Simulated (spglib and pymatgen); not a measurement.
Simulated powder pattern, Cu Kα, λ = 1.54184 Å (kinematic, ideal powder, no thermal factors, no anomalous dispersion; the 14 strongest lines at most, above 1 %, up to 2θ = 90°):

```csv
2θ (°),I/Imax (%)
16.80,64
17.54,57
24.38,51
29.27,16
33.94,34
33.98,21
34.33,20
35.52,37
38.45,100
38.49,45
49.94,22
60.78,15
65.73,19
72.42,16
```

Which structure gives this pattern?
A) Li3Mg, Fm-3m (No. 225), a = b = c = 6.8578 Å, α = β = γ = 90.00°
B) Li3Mg, Pmm2 (No. 25), a = 3.0513 Å, b = 5.0553 Å, c = 5.2769 Å, α = β = γ = 90.00°
C) Li3Mg, Imm2 (No. 44), a = 3.0962 Å, b = 9.9804 Å, c = 5.2686 Å, α = β = γ = 90.00°
D) Li3Mg, I4/mmm (No. 139), a = b = 4.3159 Å, c = 8.5564 Å, α = β = γ = 90.00°

B, Li3Mg, Pmm2 (No. 25), a = 3.0513 Å, b = 5.0553 Å, c = 5.2769 Å, α = β = γ = 90.00°

Other candidates: Li3Mg, DFT-relaxed, Materials Project mp-1094159; Li3Mg, DFT-relaxed, Materials Project mp-1094591; Li3Mg, DFT-relaxed, Materials Project mp-976256.

Structure: Materials Project mp-976139, relaxed with DFT. Analysis: spglib and pymatgen, 0.01 Å.
